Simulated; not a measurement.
## 3-layer 2H-HfBr2 (2H stacking) in a perpendicular field

What dipole does a perpendicular field induce in the 3-layer 2H-HfBr2 (2H stacking), and does the gap follow? A positive field points along +c.

Program: an electronic-structure code. Level of theory: plane-wave DFT, PBE-D3(BJ), built-in PAW. Results are calculated unless marked as measured.

## 1. The starting structure

The cell holds 9 atoms: 6 Br and 3 Hf. Cell: a = 3.798 Å, b = 3.798 Å, c = 66.225 Å, α = 90.0°, β = 90.0°, γ = 120.0°. Regions: layer 1: 2H-HfBr2, 3 atoms (2 Br and 1 Hf); layer 2: 2H-HfBr2, 3 atoms (2 Br and 1 Hf); layer 3: 2H-HfBr2, 3 atoms (2 Br and 1 Hf). Vacuum lies along c.

## 2. Relaxation

The starting cell is a guess, so the in-plane lattice and the atoms are relaxed first, with the slab cut off from its images along the normal.

Input file input.yaml:

```yaml
crystal:
  lattice:
    - [3.7983, 0.0, 0.0]
    - [-1.89915, 3.2894242912, 0.0]
    - [0.0, 0.0, 66.2246171551]
  atoms:
    - { symbol: Br, position: [0.3333333333, 0.6666666667, 0.3669330386] }
    - { symbol: Hf, position: [0.0, 0.0, 0.3951818923] }
    - { symbol: Br, position: [0.3333333333, 0.6666666667, 0.4234307461] }
    - { symbol: Br, position: [0.0, 0.0, 0.4717511462] }
    - { symbol: Hf, position: [0.3333333333, 0.6666666667, 0.5] }
    - { symbol: Br, position: [0.0, 0.0, 0.5282488538] }
    - { symbol: Br, position: [0.3333333333, 0.6666666667, 0.5765692539] }
    - { symbol: Hf, position: [0.0, 0.0, 0.6048181077] }
    - { symbol: Br, position: [0.3333333333, 0.6666666667, 0.6330669614] }
  periodic: [true, true, false]
kpoints:
  mp_grid: { grid: [12, 12, 1] }
hamiltonian:
  xc: pbe
  dispersion: d3bj
scf:
  occupations: { method: fermi_dirac, width: 0.05 }
  convergence: { dr2_threshold: 1.0e-09 }
relax:
  f_tol: 0.004
  max_steps: 90
  cell: {}
output:
  write_potential: true
  write_density: true
  volumetric_format: npy
```

The run is started by

```console
$ dft run input.yaml --threads 4 --pin off --max-ram 8192MiB --backend cpu --events-out ev --progress --plain --runs-dir out
```

Numbers of over 12 decimals in the logs are rounded to 6 here.

What it wrote:

```text
Warning: relax.cell: scf.convergence.dr2_threshold = 1e-9 eV is looser than the 1.17936972159e-10 eV advised for a relaxation that steers and ends on the stress (1e-10 eV for each atom of the cell: 9, times the square of relax.cell.stress_2d_tol = 0.05 N/m over 27.6 Å (the atoms' height at the walk's start and 5 Å past either face), 1.810e-2 GPa, over a crystal's default 0.05). What an SCF threshold leaves in a stress goes as its square root, and in the free energy as the threshold itself, and one threshold admits the most on a small cell: [figures from the program's tests cut] Set scf.convergence.dr2_threshold to 1.17936972159e-10 eV or tighter. [rest of the remark cut]
Engine: dft, aarch64-unknown-linux-gnu
Pseudopotentials: kind: paw
Pseudopotential: Br, paw, valence charge 7, recommended cutoff 420 eV (normal), Br.paw
Pseudopotential: Hf, paw, valence charge 26, recommended cutoff 420 eV (normal), Hf.paw
Functional definition: PBE
  parameter kappa = 0.804
  parameter beta = 0.066725
  exchange = pbe_x(kappa = kappa, mu = beta*pi^2/3)
  correlation = pbe_c(beta = beta)
Crystal: 9 atoms, lattice volume = 827.425 Å³
Basis set: ecut = 420 eV, 16205 PW (Γ), exchange–correlation on 54×54×900 points (8 copies of the dense FFT grid, shifted against one another)
Bands: 72, of which v1, the nominal top of the filled ones, is band 60 counted from 1 (59 counted from 0)
Symmetry: 12 space group operations
Space group: P-6m2 (ITA 187), of the structure as read, at distance tolerance 9.4e-5 Å
k-points: 19 of 144 (time reversal used)
Non-local potential: Br, projectors of the file, l = 0: 2, l = 1: 2, l = 2: 2
Non-local potential: Hf, projectors of the file, l = 0: 3, l = 1: 2, l = 2: 2, l = 3: 3
PAW form: soft (Blöchl's): semilocal exchange-correlation on the pseudo side does not see the compensation charge
PAW one-centre angular grid: Br, 110 points (default); XC on 64 Gauss nodes
PAW one-centre angular grid: Hf, 590 points (default); XC on 64 Gauss nodes
Initial density: superposition of atomic densities (neutral atoms: chi_scale 0, normalization atom), corrected by the library's trained network
Initial wavefunctions: pseudopotential atomic-orbital guess
Functional: x = pbe(κ = 0.804, μ = 0.219515), c = pbe(β = 0.066725)
SCF iter   1: F=—  HF=-63874.031653 eV  |F-HF|=—  |Δ(HF+E_count)|=         —  Δρ=1.75e-3  dr2=3.69e-2  ethr=1.77e-3  ⟨swp⟩=14.3  Hψ=7812  notcnv=0
preconditioner: auto → Resta (q_TF=auto, 1.978 Å⁻¹)  ε∞=2.1  [insulator: Δε(μ)=0.478 eV  Ē_g=11.824 eV  σ=0.050 eV  W_gap=0.98  n_scr=106 (ndim 8)  ℏωp=12.6 eV  f_vac=0.685  D(μ)=0.01/eV (n_scr^D=0)  ε∞_Penn≈2.1  vacuum switching on, ρ_ref=1.0e-2 e/Å³]
SCF iter   2: F=—  HF=-63874.038682 eV  |F-HF|=—  |Δ(HF+E_count)|=   7.03e-3  Δρ=9.16e-4  dr2=7.06e-3  ethr=3.07e-5  ⟨swp⟩=3.3  Hψ=3643  notcnv=0  defer=52
SCF iter   3: F=—  HF=-63874.042030 eV  |F-HF|=—  |Δ(HF+E_count)|=   3.35e-3  Δρ=4.34e-4  dr2=2.60e-3  ethr=5.89e-6  ⟨swp⟩=3.0  Hψ=2492  notcnv=0  defer=52
SCF iter   4: F=—  HF=-63874.043100 eV  |F-HF|=—  |Δ(HF+E_count)|=   1.07e-3  Δρ=1.30e-4  dr2=3.18e-4  ethr=2.16e-6  ⟨swp⟩=3.4  Hψ=2527  notcnv=0  defer=52
SCF iter   5: F=—  HF=-63874.043180 eV  |F-HF|=—  |Δ(HF+E_count)|=   8.06e-5  Δρ=5.40e-5  dr2=5.33e-5  ethr=2.65e-7  ⟨swp⟩=3.0  Hψ=2504  notcnv=0  defer=52
SCF iter   6: F=—  HF=-63874.043217 eV  |F-HF|=—  |Δ(HF+E_count)|=   3.67e-5  Δρ=1.86e-5  dr2=3.65e-6  ethr=4.45e-8  ⟨swp⟩=2.9  Hψ=2583  notcnv=0  defer=52
SCF iter   7: F=—  HF=-63874.043336 eV  |F-HF|=—  |Δ(HF+E_count)|=   1.20e-4  Δρ=7.52e-6  dr2=4.26e-7  ethr=3.04e-9  ⟨swp⟩=3.4  Hψ=3146  notcnv=0  defer=53
SCF iter   8: F=—  HF=-63874.043337 eV  |F-HF|=—  |Δ(HF+E_count)|=   7.51e-7  Δρ=2.66e-6  dr2=4.69e-8  ethr=3.55e-10  ⟨swp⟩=2.9  Hψ=2398  notcnv=0  defer=53
SCF iter   9: F=—  HF=-63874.043337 eV  |F-HF|=—  |Δ(HF+E_count)|=   2.08e-7  Δρ=4.59e-7  dr2=3.55e-9  ethr=3.91e-11  ⟨swp⟩=2.9  Hψ=2800  notcnv=0  defer=53
SCF iter  10: F=-63874.043337 eV  HF=-63874.043337 eV  |F-HF|=9.53e-10  |Δ(HF+E_count)|=   1.56e-9  Δρ=2.45e-7  dr2=8.03e-10  ethr=1.00e-12  ⟨swp⟩=12.7  Hψ=11632  notcnv=0
SCF 1 converged in 10 iterations: F = -63874.043337 eV  dr2 = 8.03e-10
  greatest PAW one-centre occupation: 0.998 electrons in one spin orbital (limit 2), on the Hf atom at site 1 (counted from 0), in its partial waves of l = 3
relax step   1: F+E_penalty+E_count = -63874.04333746 eV  Δ(F+E_penalty+E_count) = +0.000e0 eV  max|allowed force component| = 9.284e-1 eV/Å  Δτ_max = 0.0000 Å  P = -24.017 N/m  Ω = 827.425 Å³  fix = [c, alpha, beta]  reactions: c -0.000 N/m  (10 SCF iters, accepted)
Crystal: 9 atoms, lattice volume = 748.775 Å³
Basis set: ecut = 420 eV, 14465 PW (Γ), exchange–correlation on 54×54×900 points (8 copies of the dense FFT grid, shifted against one another)
Initial density: handed on by an earlier stage of this run
Initial wavefunctions: those handed on with the density
iter 1 solved again at ethr=7.72e-4 eV; its pass at ethr=3.10e-3 eV (dr2=9.26e-1 eV) is discarded
SCF iter   1: F=—  HF=-63875.848645 eV  |F-HF|=—  |Δ(HF+E_count)|=         —  Δρ=5.22e-3  dr2=9.17e-1  ethr=7.72e-4  ⟨swp⟩=2.1  Hψ=9792  notcnv=0
preconditioner: auto → Resta (q_TF=auto, 2.011 Å⁻¹)  ε∞=2.2  [insulator: Δε(μ)=1.061 eV  Ē_g=12.201 eV  σ=0.050 eV  W_gap=1.00  n_scr=60 (ndim 8)  ℏωp=13.3 eV  f_vac=0.686  D(μ)=0.00/eV (n_scr^D=0)  ε∞_Penn≈2.2  vacuum switching on, ρ_ref=1.1e-2 e/Å³]
SCF iter   2: F=—  HF=-63875.672646 eV  |F-HF|=—  |Δ(HF+E_count)|=   1.76e-1  Δρ=1.91e-3  dr2=5.88e-2  ethr=7.64e-4  ⟨swp⟩=3.7  Hψ=2590  notcnv=0
SCF iter   3: F=—  HF=-63875.660423 eV  |F-HF|=—  |Δ(HF+E_count)|=   1.22e-2  Δρ=9.17e-4  dr2=6.02e-3  ethr=4.90e-5  ⟨swp⟩=2.7  Hψ=2889  notcnv=0  defer=67
SCF iter   4: F=—  HF=-63875.659881 eV  |F-HF|=—  |Δ(HF+E_count)|=   5.42e-4  Δρ=2.96e-4  dr2=8.38e-4  ethr=5.02e-6  ⟨swp⟩=3.1  Hψ=2943  notcnv=0  defer=67
SCF iter   5: F=—  HF=-63875.659734 eV  |F-HF|=—  |Δ(HF+E_count)|=   1.47e-4  Δρ=9.09e-5  dr2=1.57e-4  ethr=6.98e-7  ⟨swp⟩=3.1  Hψ=3156  notcnv=0  defer=67
SCF iter   6: F=—  HF=-63875.659660 eV  |F-HF|=—  |Δ(HF+E_count)|=   7.43e-5  Δρ=5.57e-5  dr2=2.72e-5  ethr=1.31e-7  ⟨swp⟩=2.8  Hψ=2770  notcnv=0  defer=67
SCF iter   7: F=—  HF=-63875.659687 eV  |F-HF|=—  |Δ(HF+E_count)|=   2.65e-5  Δρ=3.38e-5  dr2=1.58e-5  ethr=2.26e-8  ⟨swp⟩=3.2  Hψ=2507  notcnv=0  defer=67
SCF iter   8: F=—  HF=-63875.659679 eV  |F-HF|=—  |Δ(HF+E_count)|=   7.58e-6  Δρ=5.54e-6  dr2=1.68e-7  ethr=1.31e-8  ⟨swp⟩=2.9  Hψ=2638  notcnv=0  defer=67
[...]
relax step   3: F+E_penalty+E_count = -63876.00275314 eV  Δ(F+E_penalty+E_count) = -3.429e-1 eV  max|allowed force component| = 1.805e-1 eV/Å  Δτ_max = 0.1392 Å  P = +2.469 N/m  Ω = 672.411 Å³  energy of the carried Pulay correction = +5.132e-3 eV  fix = [c, alpha, beta]  reactions: c +0.000 N/m  (11 SCF iters, accepted)
[...]
relax step   4: F+E_penalty+E_count = -63876.02886775 eV  Δ(F+E_penalty+E_count) = -2.611e-2 eV  max|allowed force component| = 5.177e-2 eV/Å  Δτ_max = 0.0670 Å  P = -0.308 N/m  Ω = 688.181 Å³  energy of the carried Pulay correction = +4.562e-3 eV  fix = [c, alpha, beta]  reactions: c -0.000 N/m  (11 SCF iters, accepted)
[...]
relax step   5: F+E_penalty+E_count = -63876.03035638 eV  Δ(F+E_penalty+E_count) = -1.489e-3 eV  max|allowed force component| = 3.072e-3 eV/Å  Δτ_max = 0.0248 Å  P = -0.025 N/m  Ω = 686.163 Å³  energy of the carried Pulay correction = +4.634e-3 eV  fix = [c, alpha, beta]  reactions: c -0.000 N/m  (9 SCF iters, accepted)
[...]
relax step   6: F+E_penalty+E_count = -63876.03042248 eV  Δ(F+E_penalty+E_count) = -6.610e-5 eV  max|allowed force component| = 2.389e-3 eV/Å  Δτ_max = 0.0133 Å  P = -0.012 N/m  Ω = 686.161 Å³  energy of the carried Pulay correction = +4.634e-3 eV  fix = [c, alpha, beta]  reactions: c -0.000 N/m  (8 SCF iters, accepted)
Basis set: ecut = 420 eV, 13319 PW (Γ), exchange–correlation on 48×48×900 points (8 copies of the dense FFT grid, shifted against one another)
Initial wavefunctions: pseudopotential atomic-orbital guess (no wavefunctions were taken with the density)
iter 1 solved again at ethr=2.05e-7 eV; its pass at ethr=3.10e-3 eV (dr2=2.46e-4 eV) is discarded
SCF iter   1: F=—  HF=-63876.025545 eV  |F-HF|=—  |Δ(HF+E_count)|=         —  Δρ=6.09e-5  dr2=3.08e-6  ethr=2.05e-7  ⟨swp⟩=6.9  Hψ=15209  notcnv=0
preconditioner: auto → Resta (q_TF=auto, 2.040 Å⁻¹)  ε∞=2.3  [insulator: Δε(μ)=0.644 eV  Ē_g=12.327 eV  σ=0.050 eV  W_gap=1.00  n_scr=42 (ndim 8)  ℏωp=13.9 eV  f_vac=0.684  D(μ)=0.01/eV (n_scr^D=0)  ε∞_Penn≈2.3  vacuum switching on, ρ_ref=1.1e-2 e/Å³]
SCF iter   2: F=—  HF=-63876.025708 eV  |F-HF|=—  |Δ(HF+E_count)|=   1.63e-4  Δρ=4.43e-5  dr2=6.21e-6  ethr=2.57e-9  ⟨swp⟩=4.3  Hψ=4175  notcnv=0
SCF iter   3: F=—  HF=-63876.025708 eV  |F-HF|=—  |Δ(HF+E_count)|=   8.31e-7  Δρ=2.11e-5  dr2=8.29e-7  ethr=2.57e-9  ⟨swp⟩=2.4  Hψ=2559  notcnv=0
SCF iter   4: F=—  HF=-63876.025710 eV  |F-HF|=—  |Δ(HF+E_count)|=   1.13e-6  Δρ=8.63e-6  dr2=3.10e-7  ethr=6.90e-10  ⟨swp⟩=4.1  Hψ=3584  notcnv=0
SCF iter   5: F=—  HF=-63876.025710 eV  |F-HF|=—  |Δ(HF+E_count)|=   1.79e-7  Δρ=2.50e-6  dr2=1.06e-8  ethr=2.58e-10  ⟨swp⟩=3.3  Hψ=2695  notcnv=0
SCF iter   6: F=-63876.025710 eV  HF=-63876.025710 eV  |F-HF|=1.43e-9  |Δ(HF+E_count)|=   2.38e-8  Δρ=5.15e-7  dr2=5.61e-10  ethr=1.00e-12  ⟨swp⟩=14.9  Hψ=14476  notcnv=0
SCF 7 converged in 6 iterations: F = -63876.025710 eV  dr2 = 5.61e-10
relax step   7: F+E_penalty+E_count = -63876.02570976 eV  Δ(F+E_penalty+E_count) = +4.713e-3 eV  max|allowed force component| = 2.271e-3 eV/Å  Δτ_max = 0.0000 Å  P = -0.019 N/m  Ω = 686.161 Å³  fix = [c, alpha, beta]  reactions: c -0.000 N/m  stress off target by 1.94e-2 N/m on what of the cell is left free  SCF on the basis re-selected at this cell (its energy is not comparable with the rows above)  (6 SCF iters)
basis re-selected at this cell: Δ(F+E_penalty+E_count) = +4.713e-3 eV, ΔP = -0.007 N/m vs the last step (what re-selecting the basis moved, of the pressure what is left beyond the Pulay correction that the steps carried, after the strain that the cell walked since its last selection, with what the two solves' SCF thresholds leave and, on support functions, any second-order correction that the steps lacked; it is no measure of the basis error at this ecutwfc). The dense FFT grid was sized anew with the basis: this SCF ran on 24×24×450 points, the steps before it on 27×27×450, so part of this shift can come from that change (see relax.cell in the input reference). [rest of the remark cut]
WARN: The output density's exchange-correlation potential varies sharply where the density is thin. Do not read a vacuum level from v_tot or v_xc, or from such a field of the output density. On a cell that repeats whose density bears no net charge and no dipole along the vacuum's axis use v_es (v_loc + v_h of the components); under efield.dipole_correction with no amplitude use v_es + v_field, which holds any externa [...]
SCF converged after 6 iterations
Free energy (F): -63876.025710 eV
Harris-Foulkes:  -63876.025710 eV  (|F-HF|=1.43e-9)
Internal energy: -63876.025583 eV  (E = F + TS)
E sigma→0 (E₀):  -63876.025646 eV
Entropy (-TS):   -0.000127 eV (-0.014 meV/atom)
Fermi energy:    -3.065130 eV
--- Per-component energies (eV) ---
  E_band       = -2305.800003
  E_kinetic    = 2073.688267
  E_local      = -1271542.564799  (includes V_loc(G=0)·N_el)
  E_nonlocal   = -3312.245649
  E_hartree    = 633841.782811
  E_xc         = -2486.965204
  E_vxc        = -1421.118553  (∫ρ·V_xc dr)
  E_paw        = -34257.623728  (= ΣΔE_a)
  E_vpaw       = 4212.862425  (= ΣTr[D̂ρ^β])
  E_aug_tail   = -0.000005  (compensation charges beyond the density's cutoff)
  E_ewald      = 611810.712504
  E_disp       = -2.809780  (pairwise vdW)
  E_smearing   = -0.000127  (= −TS)
  E_closure    = -0.000000  (closes the sum)
  Σ components = -63876.025710   (vs F -63876.025710, Δ=0.00e0)
--- Forces (eV/Å), atoms counted from 1 ---
  atom   1  Br     0.00000000     0.00000000    -0.00029662
  atom   2  Hf     0.00000000    -0.00000000     0.00094052
  atom   3  Br    -0.00000000     0.00000000    -0.00076194
  atom   4  Br     0.00000000    -0.00000000     0.00227091
  atom   5  Hf    -0.00000000     0.00000000     0.00000000
  atom   6  Br     0.00000000    -0.00000000    -0.00227091
  atom   7  Br    -0.00000000     0.00000000     0.00076194
  atom   8  Hf     0.00000000    -0.00000000    -0.00094052
  atom   9  Br     0.00000000     0.00000000     0.00029662
  max |Σ_I F_I| component: 2.78e-17 eV/Å
--- 2D stress c σ (N/m, compression-positive) ---
       -0.019354       0.000000      -0.000000
        0.000000      -0.019354       0.000000
       -0.000000       0.000000      -0.000000
  P = ½ c Tr σ = -0.0194 N/m
--- Band table (eV; the first three rows and the last of 19) ---
  k-point 0: bands = [... 56 lower, -6.8779, -4.4984, -4.2417, -3.9813, -2.0897, -2.0897, -2.0593, -2.0593, ... 8 higher]
  k-point 1: bands = [... 56 lower, -6.9823, -4.4293, -4.2168, -4.0023, -2.2382, -2.2153, -2.1730, -2.0171, ... 8 higher]
  k-point 2: bands = [... 56 lower, -7.1961, -4.3068, -4.2182, -4.1396, -2.5590, -2.4297, -2.2313, -1.7680, ... 8 higher]
  k-point 18: bands = [... 56 lower, -8.3933, -3.4519, -3.3989, -3.3418, -1.6731, -1.3782, -1.0511, -1.0126, ... 8 higher]
  the weakly bound empty levels are not read free of the cell's end (no_gap_told)
--- Relaxed structure (6 steps of the walk, 6 accepted, 1 SCFs on fresh bases) ---
  F+E_penalty+E_count = -63876.02570976 eV   max|allowed force component| = 2.271e-3 eV/Å   (the final SCF, on the basis selected at the relaxed cell)
  cell:  # Å, volume = 686.1608 Å³
    - [3.458899, 0, 0]
    - [-1.729450, 2.995495, 0]
    - [0, 0, 66.2246171551]
  atoms:
    - { symbol: Br, position: [0.333333, 0.666667, 0.367712] }
    - { symbol: Hf, position: [-1.6410805894766013e-19, -2.1701890401338488e-17, 0.395691] }
    - { symbol: Br, position: [0.333333, 0.666667, 0.423612] }
    - { symbol: Br, position: [-1.1391561381384847e-19, -2.1701890401338503e-17, 0.472104] }
    - { symbol: Hf, position: [0.333333, 0.666667, 0.500000] }
    - { symbol: Br, position: [1.1391561381384692e-19, -2.1701890401338503e-17, 0.527896] }
    - { symbol: Br, position: [0.333333, 0.666667, 0.576388] }
    - { symbol: Hf, position: [1.6410805894767246e-19, -2.1701890401338488e-17, 0.604309] }
    - { symbol: Br, position: [0.333333, 0.666667, 0.632288] }
```

Elapsed: 7.5 min, on 4 threads of Arm Neoverse N1, shared host; peak memory 2.1 GiB.

The steps of the relaxation:

```csv
step,energy less that of the first step (eV),largest force component (eV/Å),volume (Å³)
1,0.0000,0.9284,827.42
2,-1.6165,0.1593,748.77
3,-1.9594,0.1805,672.41
4,-1.9855,0.0518,688.18
5,-1.9870,0.0031,686.16
6,-1.9871,0.0024,686.16
7*,-1.9824,0.0023,686.16
```

Relaxation steps marked * repeat the geometry before them on a plane-wave basis chosen anew for their cell, so energy and pressure can jump there.

Forces are held to the 12 operations that the run works with; a distortion that breaks them can't arise in this run.

```csv
cell as run,before,after,change
a (Å),3.798,3.459,-8.9 %
b (Å),3.798,3.459,-8.9 %
```

The atoms that moved most (Å, along periodic axes as changes of fractional coordinates times the final cell, across vacuum about the mean position):

```csv
atom,dx,dy,dz,length
Br9,0.000,0.000,-0.052,0.052
Br1,0.000,0.000,0.052,0.052
Hf8,0.000,0.000,-0.034,0.034
Hf2,0.000,0.000,0.034,0.034
Br6,0.000,0.000,-0.023,0.023
Br4,0.000,0.000,0.023,0.023
Br7,0.000,0.000,-0.012,0.012
Br3,0.000,0.000,0.012,0.012
```

Numbers from this step:

```
energy at zero smearing : -63876.0256 eV
```

The lattice constant a goes from 3.798 to 3.459 Å.

[end of part 1 of 2]

[Logs are printed without paths, hosts, clocks, repeated set-up lines and the standing remarks that a program may print on its own settings, such as how far it seeks lower states.]

[Hosts, paths, dates, database ids (printed as entryN), source tags and the programs' standing remarks are cut or masked in the printed files.]

[Maps of the electrostatic potential energy from the program leave out the sawtooth potential of an applied field or a dipole correction, so their vacuum need not be flat; planar profiles and work functions include it.]
